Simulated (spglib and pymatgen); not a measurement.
```cif
data_Br12Te2
_chemical_formula_sum 'Te2 Br12'
_space_group_name_H-M_alt 'P4/mnc'
_space_group_IT_number 128
_space_group_name_Hall '-P 4 2n'
_cell_length_a 7.42804
_cell_length_b 7.42804
_cell_length_c 11.08060
_cell_angle_alpha 90.000
_cell_angle_beta 90.000
_cell_angle_gamma 90.000
loop_
_atom_site_label
_atom_site_type_symbol
_atom_site_symmetry_multiplicity
_atom_site_Wyckoff_symbol
_atom_site_fract_x
_atom_site_fract_y
_atom_site_fract_z
_atom_site_occupancy
Te1 Te 2 a 0.00000 0.00000 0.00000 1
Br1 Br 4 e 0.00000 0.00000 0.23163 1
Br2 Br 8 h 0.20526 0.28097 0.00000 1
```

Which lines does a powder of this crystal give with Cu Kα radiation (λ = 1.54184 Å)?

Simulated powder pattern, Cu Kα, λ = 1.54184 Å (kinematic, ideal powder, no thermal factors, no anomalous dispersion; the 30 strongest lines at most, above 1 %, up to 2θ = 90°):

```json
[
 {"2θ (°)": "14.36", "d (Å)": "6.170", "I/Imax (%)": "96", "hkl": "(101)"},
 {"2θ (°)": "16.00", "d (Å)": "5.540", "I/Imax (%)": "66", "hkl": "(002)"},
 {"2θ (°)": "16.88", "d (Å)": "5.252", "I/Imax (%)": "100", "hkl": "(110)"},
 {"2θ (°)": "26.84", "d (Å)": "3.322", "I/Imax (%)": "19", "hkl": "(210)"},
 {"2θ (°)": "28.04", "d (Å)": "3.182", "I/Imax (%)": "25", "hkl": "(211)"},
 {"2θ (°)": "28.94", "d (Å)": "3.085", "I/Imax (%)": "79", "hkl": "(202)"},
 {"2θ (°)": "31.40", "d (Å)": "2.849", "I/Imax (%)": "25", "hkl": "(212)"},
 {"2θ (°)": "32.32", "d (Å)": "2.770", "I/Imax (%)": "49", "hkl": "(004)"},
 {"2θ (°)": "34.14", "d (Å)": "2.626", "I/Imax (%)": "70", "hkl": "(220)"},
 {"2θ (°)": "36.68", "d (Å)": "2.450", "I/Imax (%)": "25", "hkl": "(114)"},
 {"2θ (°)": "37.91", "d (Å)": "2.373", "I/Imax (%)": "17", "hkl": "(222)"},
 {"2θ (°)": "38.32", "d (Å)": "2.349", "I/Imax (%)": "38", "hkl": "(310)"},
 {"2θ (°)": "42.49", "d (Å)": "2.127", "I/Imax (%)": "11", "hkl": "(214)"},
 {"2θ (°)": "42.57", "d (Å)": "2.124", "I/Imax (%)": "13", "hkl": "(105)"},
 {"2θ (°)": "44.74", "d (Å)": "2.025", "I/Imax (%)": "14", "hkl": "(321)"},
 {"2θ (°)": "47.72", "d (Å)": "1.906", "I/Imax (%)": "50", "hkl": "(224)"},
 {"2θ (°)": "49.06", "d (Å)": "1.857", "I/Imax (%)": "19", "hkl": "(400)"},
 {"2θ (°)": "49.44", "d (Å)": "1.844", "I/Imax (%)": "13", "hkl": "(215)"},
 {"2θ (°)": "50.67", "d (Å)": "1.802", "I/Imax (%)": "9.8", "hkl": "(410)"},
 {"2θ (°)": "50.97", "d (Å)": "1.792", "I/Imax (%)": "30", "hkl": "(314)"},
 {"2θ (°)": "51.38", "d (Å)": "1.778", "I/Imax (%)": "7.5", "hkl": "(411)"},
 {"2θ (°)": "53.48", "d (Å)": "1.713", "I/Imax (%)": "17", "hkl": "(412)"},
 {"2θ (°)": "55.58", "d (Å)": "1.654", "I/Imax (%)": "9.7", "hkl": "(206)"},
 {"2θ (°)": "57.97", "d (Å)": "1.591", "I/Imax (%)": "7.9", "hkl": "(422)"},
 {"2θ (°)": "59.97", "d (Å)": "1.542", "I/Imax (%)": "19", "hkl": "(404)"},
 {"2θ (°)": "61.39", "d (Å)": "1.510", "I/Imax (%)": "11", "hkl": "(414)"},
 {"2θ (°)": "61.45", "d (Å)": "1.509", "I/Imax (%)": "10", "hkl": "(325)"},
 {"2θ (°)": "74.48", "d (Å)": "1.274", "I/Imax (%)": "11", "hkl": "(530)"},
 {"2θ (°)": "77.99", "d (Å)": "1.225", "I/Imax (%)": "9.6", "hkl": "(228)"},
 {"2θ (°)": "83.53", "d (Å)": "1.157", "I/Imax (%)": "15", "hkl": "(534)"}
]
```

Coordinates from mp-1104734 of the Materials Project (computed, not measured). By spglib and pymatgen, symprec 0.01 Å.
